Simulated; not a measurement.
# What Cs3SeBr (built on the sites of a database entry of K3BrO) distorts into, part 2 of 3

Wanted: the energy along a soft mode of Cs3SeBr (built on the sites of a database entry of K3BrO) and the structure at the end.

DFT PBE, scalar-relativistic, plane waves, norm-conserving pseudopotentials.

So far, highest frequency on the path or at a solved wavevector (cm⁻¹): step 2 (the dispersion) 128. Also lowest frequency on the path (cm⁻¹): step 2 -37.5.

The structure was built from a prototype and need not be the compound's stable phase.

## Step 6: Relaxation from the frozen mode

Starting from the lowest point found, all atoms and the cell are let go, so that strain and other modes of the same symmetry can join in.

Contents of input.yaml:

```yaml
crystal:
  lattice:
    - [6.8766895431, 0.0, 0.0]
    - [0.0, 6.8766895431, 0.0]
    - [0.0, 0.0, 6.8766895431]
  atoms:
    - { symbol: Cs, position: [-0.01926531, 0.01926531, 0.4965757125] }
    - { symbol: Cs, position: [-0.01926531, 0.4965757125, 0.01926531] }
    - { symbol: Cs, position: [0.5034242875, 0.01926531, 0.01926531] }
    - { symbol: Br, position: [0.550374553, 0.449625447, 0.449625447] }
    - { symbol: Se, position: [0.0081130378, -0.0081130378, -0.0081130378] }
kpoints:
  mp_grid: { grid: [4, 4, 4] }
hamiltonian:
  xc: pbe
  pseudopotentials: { kind: nc }
scf:
  occupations: { method: fixed }
output:
  forces: true
  stress: true
  eigenvalues: true
  write_density: true
  write_potential: true
  elf: true
  volumetric_format: npy
relax:
  adjacent_minimum: "off"
  f_tol: 0.002
  max_steps: 120
  cell: { stress_tol: 0.03 }
```

On the command line:

```bash
$ dft run input.yaml --threads 8 --pin off --max-ram 14336MiB --backend cpu --events-out ev --progress --plain --runs-dir out
```

Numbers of over 12 decimals in the logs are rounded to 6 here.

Output:

```text
[...]
Crystal: 5 atoms, lattice volume = 325.191 Å³
Basis set: ecut = 1170.089609 eV, 29423 PW (Γ), exchange–correlation on 160×160×160 points (8 copies of the dense FFT grid, shifted against one another)
Bands: 30, of which v1, the nominal top of the filled ones, is band 25 counted from 1 (24 counted from 0)
Symmetry: 6 space group operations
[...]
k-points: 13 of 64 (time reversal used)
[...]
SCF iter   1: F=—  HF=-5747.739200 eV  |F-HF|=—  |Δ(HF+E_count)|=         —  Δρ=3.40e-2  dr2=7.02e0  ethr=3.10e-3  ⟨swp⟩=6.5  Hψ=1600  notcnv=0  defer=28
[...]
SCF iter   9: F=-5745.222825 eV  HF=-5745.222825 eV  |F-HF|=2.98e-9  |Δ(HF+E_count)|=   3.69e-7  Δρ=1.71e-6  dr2=2.03e-8  ethr=2.00e-10  ⟨swp⟩=25.8  Hψ=4899  notcnv=0
SCF 1 converged in 9 iterations: F = -5745.222825 eV  dr2 = 2.03e-8
relax step   1: F+E_penalty+E_count = -5745.22282525 eV  Δ(F+E_penalty+E_count) = +0.000e0 eV  max|allowed force component| = 1.160e-1 eV/Å  Δτ_max = 0.0000 Å  P = +0.003 GPa  Ω = 325.191 Å³  (9 SCF iters, dr2 threshold 1.00e-7 eV, accepted)
Crystal: 5 atoms, lattice volume = 326.826 Å³
Basis set: ecut = 1170.089609 eV, 29621 PW (Γ), exchange–correlation on 160×160×160 points (8 copies of the dense FFT grid, shifted against one another)
[...]
iter 1 solved again at ethr=8.69e-6 eV; its pass at ethr=3.10e-3 eV (dr2=4.35e-3 eV) is discarded
[...]
SCF iter   5: F=-5745.242539 eV  HF=-5745.242539 eV  |F-HF|=2.64e-7  |Δ(HF+E_count)|=   9.59e-7  Δρ=7.03e-6  dr2=2.26e-7  ethr=1.00e-9  ⟨swp⟩=24.1  Hψ=5054  notcnv=0
SCF 2 converged in 5 iterations: F = -5745.242539 eV  dr2 = 2.26e-7
relax step   2: F+E_penalty+E_count = -5745.24253896 eV  Δ(F+E_penalty+E_count) = -1.971e-2 eV  max|allowed force component| = 1.240e-1 eV/Å  Δτ_max = 0.0537 Å  P = -0.034 GPa  Ω = 326.826 Å³  energy of the carried Pulay correction = -8.484e-6 eV  (5 SCF iters, dr2 threshold 5.00e-7 eV, accepted)
Crystal: 5 atoms, lattice volume = 330.960 Å³
Basis set: ecut = 1170.089609 eV, 30077 PW (Γ), exchange–correlation on 160×160×160 points (8 copies of the dense FFT grid, shifted against one another)
[...]
SCF iter   6: F=-5745.309059 eV  HF=-5745.309059 eV  |F-HF|=9.95e-8  |Δ(HF+E_count)|=   2.58e-6  Δρ=3.80e-6  dr2=7.93e-8  ethr=1.00e-9  ⟨swp⟩=24.9  Hψ=4836  notcnv=0
SCF 3 converged in 6 iterations: F = -5745.309059 eV  dr2 = 7.93e-8
relax step   3: F+E_penalty+E_count = -5745.30905906 eV  Δ(F+E_penalty+E_count) = -6.652e-2 eV  max|allowed force component| = 1.253e-1 eV/Å  Δτ_max = 0.1965 Å  P = -0.089 GPa  Ω = 330.960 Å³  energy of the carried Pulay correction = -2.974e-5 eV  (6 SCF iters, dr2 threshold 5.00e-7 eV, accepted)
[...]
relax step   4: F+E_penalty+E_count = -5745.35718103 eV  Δ(F+E_penalty+E_count) = -4.812e-2 eV  max|allowed force component| = 6.383e-2 eV/Å  Δτ_max = 0.1949 Å  P = -0.001 GPa  Ω = 332.529 Å³  energy of the carried Pulay correction = -3.774e-5 eV  (6 SCF iters, dr2 threshold 5.00e-7 eV, accepted)
[...]
relax step   5: F+E_penalty+E_count = -5745.36085538 eV  Δ(F+E_penalty+E_count) = -3.674e-3 eV  max|allowed force component| = 6.448e-2 eV/Å  Δτ_max = 0.1947 Å  P = +0.144 GPa  Ω = 336.123 Å³  energy of the carried Pulay correction = -5.591e-5 eV  (6 SCF iters, dr2 threshold 2.55e-7 eV, accepted)
[...]
relax step   6: F+E_penalty+E_count = -5745.36118141 eV  Δ(F+E_penalty+E_count) = -3.260e-4 eV  max|allowed force component| = 3.565e-2 eV/Å  Δτ_max = 0.1164 Å  P = -0.030 GPa  Ω = 341.115 Å³  energy of the carried Pulay correction = -8.084e-5 eV  (7 SCF iters, dr2 threshold 2.60e-7 eV, accepted)
[...]
relax step   7: F+E_penalty+E_count = -5745.36842398 eV  Δ(F+E_penalty+E_count) = -7.243e-3 eV  max|allowed force component| = 6.421e-3 eV/Å  Δτ_max = 0.0890 Å  P = +0.013 GPa  Ω = 338.194 Å³  energy of the carried Pulay correction = -6.630e-5 eV  (7 SCF iters, dr2 threshold 7.94e-8 eV, accepted)
[...]
relax step   8: F+E_penalty+E_count = -5745.36859996 eV  Δ(F+E_penalty+E_count) = -1.760e-4 eV  max|allowed force component| = 1.715e-3 eV/Å  Δτ_max = 0.0023 Å  P = +0.012 GPa  Ω = 338.472 Å³  energy of the carried Pulay correction = -6.769e-5 eV  (6 SCF iters, dr2 threshold 2.58e-9 eV, accepted)
[...]
relax step   9: F+E_penalty+E_count = -5745.36867515 eV  Δ(F+E_penalty+E_count) = -7.519e-5 eV  max|allowed force component| = 6.223e-4 eV/Å  Δτ_max = 0.0009 Å  P = +0.002 GPa  Ω = 339.076 Å³  energy of the carried Pulay correction = -7.070e-5 eV  (8 SCF iters, accepted)
[...]
SCF iter   1: F=—  HF=-5745.369286 eV  |F-HF|=—  |Δ(HF+E_count)|=         —  Δρ=5.80e-5  dr2=7.28e-7  ethr=1.12e-6  ⟨swp⟩=5.3  Hψ=2889  notcnv=0  defer=39
eigensolver tolerance schedule: the retry pair's looser diagonalisation over-reported the residual by 764.78 of it (diagonalisation noise at 0.38 of the residual, at the tolerance the schedule requests for it); recorded, not acted on — ethr = c·dr2/N_el stays at c = 1.0e-1
[...]
SCF iter   2: F=—  HF=-5745.369206 eV  |F-HF|=—  |Δ(HF+E_count)|=   8.00e-5  Δρ=2.84e-5  dr2=1.49e-7  ethr=1.46e-9  ⟨swp⟩=2.7  Hψ=737  notcnv=0  defer=37
[...]
SCF iter   5: F=-5745.369206 eV  HF=-5745.369206 eV  |F-HF|=9.09e-12  |Δ(HF+E_count)|=  4.73e-11  Δρ=9.41e-8  dr2=1.01e-11  ethr=1.00e-12  ⟨swp⟩=22.8  Hψ=3793  notcnv=0
SCF 10 converged in 5 iterations: F = -5745.369206 eV  dr2 = 1.01e-11
relax step  10: F+E_penalty+E_count = -5745.36920611 eV  Δ(F+E_penalty+E_count) = -5.310e-4 eV  max|allowed force component| = 6.219e-4 eV/Å  Δτ_max = 0.0000 Å  P = +0.009 GPa  Ω = 339.076 Å³  stress off target by 1.82e-2 GPa  SCF on the basis re-selected at this cell (its energy is not comparable with the rows above)  (5 SCF iters)
basis re-selected at this cell: Δ(F+E_penalty+E_count) = -5.310e-4 eV, ΔP = +0.007 GPa vs the last step (what re-selecting the basis moved, of the pressure what is left beyond the Pulay correction that the steps carried, after the strain that the cell walked since its last selection, with what the two solves' SCF thresholds leave and, on support functions, any second-order correction that the steps lacked; it is no m [...]
WARN: The input density's exchange-correlation potential varies sharply where the density is thin. Do not read a vacuum level from v_tot or v_xc, or from such a field of the output density. On a cell that repeats whose density bears no net charge and no dipole along the vacuum's axis use v_es (v_loc + v_h of the components); under efield.dipole_correction with no amplitude use v_es + v_field, which holds any external [...]
SCF converged after 5 iterations
Free energy (F): -5745.369206 eV
[...]
Internal energy: -5745.369206 eV  (E = F + TS)
E sigma→0 (E₀):  -5745.369206 eV
Fermi energy:    2.200353 eV
[...]
--- Forces (eV/Å), atoms counted from 1 ---
  atom   1  Cs     0.00020523    -0.00020523    -0.00003720
  atom   2  Cs     0.00020523    -0.00003720    -0.00020523
  atom   3  Cs     0.00003720    -0.00020523    -0.00020523
  atom   4  Br    -0.00062179     0.00062179     0.00062179
  atom   5  Se     0.00017446    -0.00017446    -0.00017446
  max |Σ_I F_I| component: 3.21e-7 eV/Å
--- Stress (GPa, compression-positive) ---
        0.008737      -0.004747      -0.004747
       -0.004747       0.008737       0.004747
       -0.004747       0.004747       0.008737
  P = ⅓ Tr σ = 0.0087 GPa (0.087 kbar)
--- Band table (eV; the first three rows and the last of 13) ---
  k-point 0: bands = [... 21 lower, -0.1624, 2.1663, 2.2004, 2.2004, 3.3894, 5.1334, 5.1334, 5.5080, ... 1 higher]
  k-point 1: bands = [... 21 lower, -0.1637, 1.8013, 2.1676, 2.1777, 3.7517, 5.0443, 5.3429, 5.5164, ... 1 higher]
  k-point 2: bands = [... 21 lower, -0.1618, 1.4959, 2.1364, 2.1495, 4.4587, 4.5544, 5.5947, 5.6897, ... 1 higher]
  k-point 12: bands = [... 21 lower, -0.1651, 1.3953, 1.3953, 1.4115, 4.8479, 5.5791, 5.5950, 5.5950, ... 1 higher]
--- Relaxed structure (9 steps of the walk, 9 accepted, 1 SCFs on fresh bases) ---
  F+E_penalty+E_count = -5745.36920611 eV   max|allowed force component| = 6.219e-4 eV/Å   (the final SCF, on the basis selected at the relaxed cell)
  cell:  # Å, volume = 339.0763 Å³
    - [6.975594, -0.129866, -0.129866]
    - [-0.129866, 6.975594, 0.129866]
    - [-0.129866, 0.129866, 6.975594]
  atoms:
    - { symbol: Cs, position: [-0.040397, 0.040397, 0.500913] }
    - { symbol: Cs, position: [-0.040397, 0.500913, 0.040397] }
    - { symbol: Cs, position: [0.499087, 0.040397, 0.040397] }
    - { symbol: Br, position: [0.600944, 0.399056, 0.399056] }
    - { symbol: Se, position: [0.00414471, -0.00414471, -0.00414471] }
```

Run time: 69 s. Hardware: 8 threads of Arm Neoverse V2, shared host; peak memory 2.5 GiB.

Step by step:

| step | energy less that of the first step (eV) | largest force component (eV/Å) | pressure (GPa) | volume (Å³) |
| --- | --- | --- | --- | --- |
| 1 | 0.0000 | 0.1160 | 0.00 | 325.19 |
| 2 | -0.0197 | 0.1240 | -0.03 | 326.83 |
| 3 | -0.0862 | 0.1253 | -0.09 | 330.96 |
| 4 | -0.1344 | 0.0638 | 0.00 | 332.53 |
| 5 | -0.1380 | 0.0645 | 0.14 | 336.12 |
| 6 | -0.1384 | 0.0357 | -0.03 | 341.12 |
| 7 | -0.1456 | 0.0064 | 0.01 | 338.19 |
| 8 | -0.1458 | 0.0017 | 0.01 | 338.47 |
| 9 | -0.1458 | 0.0006 | 0.00 | 339.08 |
| 10* | -0.1464 | 0.0006 | 0.01 | 339.08 |

Relaxation steps marked * repeat the geometry before them on a plane-wave basis chosen anew for their cell, so energy and pressure can jump there.

The run keeps the 6 symmetry operations that it works with, so distortions that break them were not tested.

| conventional cell, symmetrised | before | after | change |
| --- | --- | --- | --- |
| a (Å) | 9.725 | 9.681 | -0.5 % |
| b (Å) | 9.725 | 9.681 | -0.5 % |
| c (Å) | 11.911 | 12.532 | +5.2 % |
| volume (Å³/atom) | 65.04 | 67.82 | +4.3 % |

The atoms that moved most (Å, as changes of fractional coordinates times the final cell):

| atom | dx | dy | dz | length |
| --- | --- | --- | --- | --- |
| Br4 | 0.366 | -0.366 | -0.366 | 0.634 |
| Cs3 | -0.036 | 0.151 | 0.151 | 0.216 |
| Cs2 | -0.151 | 0.036 | 0.151 | 0.216 |
| Cs1 | -0.151 | 0.151 | 0.036 | 0.216 |
| Se5 | -0.029 | 0.029 | 0.029 | 0.050 |

The relaxed structure:

```xyz
5
Lattice="6.9756 -0.1299 -0.1299 -0.1299 6.9756 0.1299 -0.1299 0.1299 6.9756" Properties=species:S:1:pos:R:3 pbc="T T T"
Cs   -0.3521    0.3521    3.5047
Cs   -0.3521    3.5047    0.3521
Cs    3.4709    0.2222    0.2222
Br    4.0883    2.7574    2.7574
Se    0.0300   -0.0300   -0.0300
```

This step gave:

| Quantity | Value |
| --- | --- |
| pressure | 0.008737 GPa |
| gap on the k-mesh | 1.189 eV |
| volume per atom | 67.82 Å³ |

ELF in the ac plane at fractional y = 0.040, with atoms of Cs within 0.2 Å of it. It is the smooth field of the valence electrons, not physical close to the nuclei.

Ten even steps from '0' (0.00) to '9' (0.88), each cell a mean:
```
4368416997898216844
3488413899996116873
7887401589862026888
6665300245420013456
1111100001000000111
3210000000000001244
9852000000000015899
9985100000000048998
4997300000000169951
3997300000000169930
7996100000000159974
9962000000000037999
6420000000000003677
1100000134320000111
3443101588874000123
8876204899998202567
6787216996799413787
3377317950289414863
3458317950289415844
```
Columns run along a (7.0 Å), rows up along c (7.0 Å). Atoms in or near the plane, at fractional coordinates: Cs at (0.96, 0.50), Cs at (0.50, 0.04).

Electrostatic potential energy in the ac plane at fractional y = 0.040, with atoms of Cs within 0.2 Å of it. With pseudopotentials it is smooth inside the atoms' cores, unlike the true potential.

Values in eV, 10 rows by 16 columns, each cell a mean:
```
-60 -28   0   6   5  -1 -15 -40 -46 -23  -4   3   6   5  -8 -45
  0   3   6   6   6   4   1  -1  -1   1   3   5   6   6   5   1
  4   5   5   6   5   5   4   4   4   4   5   5   5   5   4   3
-17  -5   2   4   5   5   5   5   5   5   5   4   2  -2 -13 -23
-78 -28  -3   2   4   5   5   5   5   5   5   3  -1 -20 -69 -89
-60 -19  -2   3   4   5   5   5   5   5   5   3  -1 -16 -56 -76
 -5   0   3   5   5   5   4   4   4   4   4   4   3   0  -5  -8
  5   6   6   6   5   4   1  -1  -2   0   2   4   5   5   5   5
 -5   0   5   6   5  -1 -16 -45 -54 -31  -7   2   5   6   4  -1
-72 -38  -2   5   4  -5 -42 -88 -90 -67 -15   1   5   4  -9 -53
```
Columns run along a (7.0 Å; values clipped at the 3rd and 97th percentile), rows up along c (7.0 Å). Atoms in or near the plane, at fractional coordinates: Cs at (0.96, 0.50), Cs at (0.50, 0.04).

Valence density in the ac plane at fractional y = 0.040, with atoms of Cs within 0.2 Å of it. It is the smooth field of the valence electrons, not physical close to the nuclei.

Values in units of 1e0 e/Å³, 10 rows by 16 columns, each cell a mean:
```
7.4 2.3 0.4 0.2 0.1 0.2 0.7 0.9 0.9 0.8 0.3 0.1 0.1 0.2 0.7 4.6
0.4 0.3 0.1 0.1 0.0 0.0 0.1 0.2 0.2 0.1 0.1 0.0 0.0 0.1 0.2 0.4
0.1 0.1 0.0 0.0 0.0 0.0 0.0 0.0 0.0 0.0 0.0 0.0 0.0 0.1 0.1 0.1
0.7 0.4 0.1 0.0 0.0 0.0 0.0 0.0 0.0 0.0 0.0 0.0 0.1 0.3 0.6 0.8
0.7 0.9 0.3 0.1 0.0 0.0 0.0 0.0 0.0 0.0 0.0 0.0 0.2 0.8 0.9 0.3
0.9 0.8 0.2 0.0 0.0 0.0 0.0 0.0 0.0 0.0 0.0 0.0 0.2 0.7 1.0 0.7
0.4 0.2 0.1 0.0 0.0 0.0 0.0 0.0 0.0 0.0 0.0 0.0 0.1 0.2 0.4 0.5
0.1 0.1 0.1 0.0 0.0 0.0 0.1 0.2 0.2 0.2 0.1 0.0 0.0 0.0 0.1 0.1
0.6 0.4 0.2 0.1 0.1 0.2 0.7 0.9 0.9 0.9 0.4 0.1 0.1 0.1 0.2 0.5
9.3 3.4 0.5 0.2 0.1 0.4 1.0 0.5 0.2 0.9 0.7 0.2 0.1 0.2 0.8 5.9
```
Columns run along a (7.0 Å), rows up along c (7.0 Å). Atoms in or near the plane, at fractional coordinates: Cs at (0.96, 0.50), Cs at (0.50, 0.04).

The distorted start has space group R3m; the relaxation ends in R3m.

## Step 7: The new phase in its own primitive cell

The relaxed structure is symmetrised, reduced to its primitive cell and relaxed tightly, as its phonons need.

Contents of input.yaml:

```yaml
crystal:
  lattice:
    - [4.8406606918, 2.7947567535, 4.1773175266]
    - [-4.8406606918, 2.7947567535, 4.1773175266]
    - [0.0, -5.589513507, 4.1773175266]
  atoms:
    - { symbol: Cs, position: [0.9596027657, 0.4990869576, 0.9596027657] }
    - { symbol: Cs, position: [0.4990869576, 0.9596027657, 0.9596027657] }
    - { symbol: Cs, position: [0.9596027657, 0.9596027657, 0.4990869576] }
    - { symbol: Br, position: [0.6009440567, 0.6009440567, 0.6009440567] }
    - { symbol: Se, position: [0.0041447127, 0.0041447127, 0.0041447127] }
kpoints:
  mp_grid: { grid: [6, 6, 6] }
hamiltonian:
  xc: pbe
  pseudopotentials: { kind: nc }
scf:
  occupations: { method: fixed }
output:
  forces: true
  stress: true
  eigenvalues: true
relax:
  adjacent_minimum: "off"
  f_tol: 0.001
  max_steps: 60
  cell: { stress_tol: 0.01 }
```

Output:

```text
[...]
Crystal: 5 atoms, lattice volume = 339.076 Å³
Basis set: ecut = 1170.089609 eV, 30779 PW (Γ), exchange–correlation on 160×160×160 points (8 copies of the dense FFT grid, shifted against one another)
Bands: 30, of which v1, the nominal top of the filled ones, is band 25 counted from 1 (24 counted from 0)
Symmetry: 6 space group operations
[...]
cell:  # Å, volume = 339.6488 Å³
    - [4.839364, 2.794008, 4.186614]
    - [-4.839364, 2.794008, 4.186614]
    - [1.0482931271603388e-18, -5.588016, 4.186614]
  atoms:
    - { symbol: Cs, position: [0.959674, 0.498895, 0.959674] }
    - { symbol: Cs, position: [0.498895, 0.959674, 0.959674] }
    - { symbol: Cs, position: [0.959674, 0.959674, 0.498895] }
    - { symbol: Br, position: [0.601348, 0.601348, 0.601348] }
    - { symbol: Se, position: [0.00379006, 0.00379006, 0.00379006] }
[key lines of the parts left out:]
SCF converged after 10 iterations
Free energy (F): -5745.369918 eV
Fermi energy:    2.190731 eV
P = ⅓ Tr σ = -0.0025 GPa (-0.025 kbar)
```

Elapsed: 75 s, on 8 threads; peak memory 2.9 GiB.

Relaxation path:

| step | energy less that of the first step (eV) | largest force component (eV/Å) | pressure (GPa) | volume (Å³) |
| --- | --- | --- | --- | --- |
| 1 | 0.0000 | 0.0016 | 0.01 | 339.08 |
| 2 | 0.0000 | 0.0012 | 0.01 | 339.22 |
| 3 | 0.0000 | 0.0005 | 0.00 | 339.65 |
| 4* | 0.0000 | 0.0005 | 0.00 | 339.65 |

Relaxation steps marked * repeat the geometry before them on a plane-wave basis chosen anew for their cell, so energy and pressure can jump there.

Forces are held to the 6 operations that the run works with; a distortion that breaks them can't arise in this run.

| conventional cell, symmetrised | before | after | change |
| --- | --- | --- | --- |
| a (Å) | 9.681 | 9.679 | -0.0 % |
| b (Å) | 9.681 | 9.679 | -0.0 % |
| c (Å) | 12.532 | 12.560 | +0.2 % |
| volume (Å³/atom) | 67.82 | 67.93 | +0.2 % |

Final coordinates:

```cif
data_structure
_symmetry_space_group_name_H-M 'P 1'
_symmetry_Int_Tables_number 1
_cell_length_a 6.9824
_cell_length_b 6.9824
_cell_length_c 6.9824
_cell_angle_alpha 87.749
_cell_angle_beta 87.749
_cell_angle_gamma 87.749
_cell_volume 339.65
loop_
_atom_site_label
_atom_site_type_symbol
_atom_site_fract_x
_atom_site_fract_y
_atom_site_fract_z
_atom_site_occupancy
Cs1 Cs 0.95967 0.49890 0.95967 1
Cs2 Cs 0.49890 0.95967 0.95967 1
Cs3 Cs 0.95967 0.95967 0.49890 1
Br4 Br 0.60135 0.60135 0.60135 1
Se5 Se 0.00379 0.00379 0.00379 1
```

Numbers from this step:

| Quantity | Value |
| --- | --- |
| pressure | -0.002496 GPa |
| volume per atom | 67.93 Å³ |
| direct gap on mesh | 1.189 eV |

The largest force component left is 0.51 meV/Å and the pressure is -0.002 GPa, within the tolerances set. The cell now holds 67.93 Å³/atom.

(Continued in part 3 of 3.)

[Logs are printed without paths, hosts, clocks, repeated set-up lines and the standing remarks that a program may print on its own settings, such as how far it seeks lower states.]

[Hosts, paths, dates, database ids (printed as entryN), source tags and the programs' standing remarks are cut or masked in the printed files.]
